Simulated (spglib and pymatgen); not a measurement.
Space group P3₁21 (No. 152); a = b = 5.5045 Å, c = 13.3601 Å, α = β = 90.00°, γ = 120.00°

```json
[
 {"atom": "Na", "site": "6c", "symmetry": "1", "x": "0.0937", "y": "0.3836", "z": "0.4190"},
 {"atom": "Na", "site": "3b", "symmetry": ".2.", "x": "0.7275", "y": "0.7275", "z": "0.5000"},
 {"atom": "Os", "site": "3a", "symmetry": ".2.", "x": "0.6099", "y": "0.6099", "z": "0.0000"},
 {"atom": "O", "site": "6c", "symmetry": "1", "x": "0.1684", "y": "0.6580", "z": "0.2684"},
 {"atom": "O", "site": "3a", "symmetry": ".2.", "x": "0.2888", "y": "0.2888", "z": "0.0000"},
 {"atom": "O", "site": "6c", "symmetry": "1", "x": "0.3229", "y": "0.1626", "z": "0.2255"}
]
```

In the conventional cell, repeated periodically, the Os atom at (0.6099, 0.6099, 0.0000) of the first cell is removed; no atom relaxes.

Task: Which space group has the crystal after this change?

Result: Monoclinic, point group 2 (order 2, from 6), Pearson symbol mS52. (No energy is implied.) Sites in one of the equivalent settings:

Space group C2 (No. 5); a = 9.5342 Å, b = 5.5045 Å, c = 13.3601 Å, α = 90.00°, β = 90.00°, γ = 90.00°

```json
[
 {"atom": "Na", "site": "4c", "symmetry": "1", "x": "0.1918", "y": "0.0981", "z": "0.0857"},
 {"atom": "Na", "site": "4c", "symmetry": "1", "x": "0.0468", "y": "0.6632", "z": "0.2476"},
 {"atom": "Na", "site": "4c", "symmetry": "1", "x": "0.1450", "y": "0.2387", "z": "0.5810"},
 {"atom": "Na", "site": "2b", "symmetry": "2", "x": "0.5000", "y": "0.2275", "z": "0.5000"},
 {"atom": "Na", "site": "4c", "symmetry": "1", "x": "0.1362", "y": "0.1362", "z": "0.8333"},
 {"atom": "Os", "site": "4c", "symmetry": "1", "x": "0.1950", "y": "0.1950", "z": "0.3333"},
 {"atom": "O", "site": "4c", "symmetry": "1", "x": "0.1710", "y": "0.6606", "z": "0.0649"},
 {"atom": "O", "site": "4c", "symmetry": "1", "x": "0.2448", "y": "0.4132", "z": "0.7316"},
 {"atom": "O", "site": "4c", "symmetry": "1", "x": "0.0842", "y": "0.4262", "z": "0.3983"},
 {"atom": "O", "site": "4c", "symmetry": "1", "x": "0.3556", "y": "0.3556", "z": "0.3333"},
 {"atom": "O", "site": "2a", "symmetry": "2", "x": "0.0000", "y": "0.2888", "z": "0.0000"},
 {"atom": "O", "site": "4c", "symmetry": "1", "x": "0.3385", "y": "0.4988", "z": "0.5588"},
 {"atom": "O", "site": "4c", "symmetry": "1", "x": "0.4187", "y": "0.2584", "z": "0.1078"},
 {"atom": "O", "site": "4c", "symmetry": "1", "x": "0.0801", "y": "0.2428", "z": "0.2255"}
]
```

The structure is the DFT-relaxed one (GGA, GGA+U or r2SCAN) of Materials Project entry mp-555476. (spglib and pymatgen; tolerance 0.01 Å.)
